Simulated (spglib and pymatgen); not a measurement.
```
CELL_PARAMETERS angstrom
      4.71483     0.00000     0.00000
      0.00000     4.71483     0.00000
      0.00000     0.00000     4.71483
ATOMIC_POSITIONS crystal
  Ca 0.50000 0.50000 0.00000
  Ca 0.00000 0.50000 0.50000
  Ca 0.50000 0.00000 0.50000
  Ge 0.00000 0.00000 0.00000
  O  0.50000 0.50000 0.50000
```

**Question.** Convert this structure to an XYZ file.

**Answer.** 
```xyz
5
Lattice="4.7148 0.0000 0.0000 0.0000 4.7148 0.0000 0.0000 0.0000 4.7148" Properties=species:S:1:pos:R:3 pbc="T T T"
Ca     2.3574     2.3574     0.0000
Ca     0.0000     2.3574     2.3574
Ca     2.3574     0.0000     2.3574
Ge     0.0000     0.0000     0.0000
O      2.3574     2.3574     2.3574
```

Coordinates from mp-9721 of the Materials Project (computed, not measured). By spglib and pymatgen, symprec 0.01 Å.
